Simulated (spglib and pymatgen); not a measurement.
**LaCo₁₃ in Fm-3c**

Space group Fm-3c (No. 226); a = 11.2049 Å, b = 11.2049 Å, c = 11.2049 Å, α = 90.00°, β = 90.00°, γ = 90.00°

```csv
atom,site,symmetry,x,y,z
La,8a,432,0.2500,0.2500,0.2500
Co,8b,m-3.,0.0000,0.0000,0.0000
Co,96i,m..,0.0000,0.1183,0.1781
```

Problem. Decompose the zone-centre vibrations into irreducible representations and say which are IR or Raman active.

Solution. Point group m-3m, 28 atoms in the primitive cell, 84 modes. Γ = 2A1g + 2A2g + 4Eg + 5T1g + 4T2g + A1u + A2u + 2Eu + 7T1u + 6T2u. Acoustic: T1u. IR active: 6T1u. Raman active: 2A1g + 4Eg + 4T2g. Silent: 2A2g + 5T1g + A1u + A2u + 2Eu + 6T2u. (Labels as in phonopy's character tables, standard setting.)

The structure is the DFT-relaxed one (GGA, GGA+U or r2SCAN) of Materials Project entry mp-30559. Analysis: spglib and pymatgen, 0.01 Å.
